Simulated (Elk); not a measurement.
Elk 10.2.4, DFT, PBE, spin-polarised, all-electron FP-LAPW, Elk's shipped species files: a generated cell (prototype structure at a guessed volume, not a measured phase) of ErZn5 (space group P6/mmm) (ErZn5), 6 atoms, spin-polarised from a ferromagnetic start, ending non-magnetic. Basis and mesh were picked for this test and aren't claimed converged.

| Item | Result |
|---|---|
| cell | 5.65, 5.65, 4.37 Å; 90, 90, 120° |
| task | ground state |
| xctype | 20 |
| spinpol | true |
| reducebf | 0.5 |
| swidth | 0.004 Hartree |
| k mesh (ngridk) | 6×6×6 |
| maxscl | 100 |
| rgkmax | 7 (default) |
| empty states an atom (nempty) | 4 (default) |
| epspot (Hartree) | 1e-06 (default) |
| epsengy (Hartree) | 0.0001 (default) |
| k-points after symmetry (for each spin) | 28 |
| largest matrix size | 436 |
| valence states | 160 |

Settings of this run: mixtype = 3, mixsdb = 12, broydpm = [0.4, 0.15], tefvit = false; 4 threads, 1 BLAS thread.

| loop | total energy (Hartree) | RMS change in potential |
|---|---|---|
| 1 | -21791.3615093 | - |
| 2 | -21800.9874798 | 2.127987340 |
| 3 | -22064.0869621 | 0.8735805526 |
| 4 | -21422.6259247 | 4.791941124 |
| 5 | -22365.4277019 | 1.880828882 |
| 6 | -22222.8289598 | 1.126318416 |
| 7 | -21399.1564419 | 5.046507458 |
| 8 | -22353.8158681 | 1.891631602 |
| 9 | -22234.0029760 | 1.043700057 |
| 10 | -21409.4886496 | 4.832374869 |
| 11 | -22414.2183654 | 2.159818674 |
| 12 | -22267.0630239 | 1.203239272 |
| 13 | -21454.5554622 | 4.408071849 |
| 14 | -21720.8783117 | 2.277051545 |
| … | … | … |
| 30 | -21985.5119068 | 0.4727450042 |
| 31 | -22003.8651543 | 0.3509140820 |
| 32 | -22011.6896425 | 0.2914196389 |
| 33 | -21992.1002967 | 0.4069650096 |
| 34 | -21868.4094418 | 1.740142147 |
| 35 | -21950.1345782 | 0.5848914780 |
| 36 | -21737.6625316 | 2.741942834 |
| 37 | -21928.2668933 | 0.7635771708 |
| … | … | … |
| 52 | -22012.4840681 | 0.1316714259E-03 |
| 53 | -22012.4650491 | 0.2829685730E-04 |
| 54 | -22012.4675871 | 0.9585784623E-05 |
| 55 | -22012.4704073 | 0.6495481435E-05 |
| 56 | -22012.4699163 | 0.2305288586E-05 |
| 57 | -22012.4695249 | 0.7134952047E-06 |
| 58 | -22012.4695344 | 0.3388869039E-06 |
| 59 | -22012.4695722 | - |

It converged after 59 self-consistent loops.

Problem. Which change of one setting makes this cycle converge in far fewer steps?

Solution. One answer among several that fit: mixsdb = 3 (25 self-consistent loops), all else kept. The other changes of this size gave: mixsdb = 5 (default) (38); mixsdb = 8 (73); mixsdb = 20 (84); mixsdb = 2 (not converged). The first change moves the result by: energy 0.040 meV/atom, site moment sizes under 0.001 μB. Counts are of single runs.
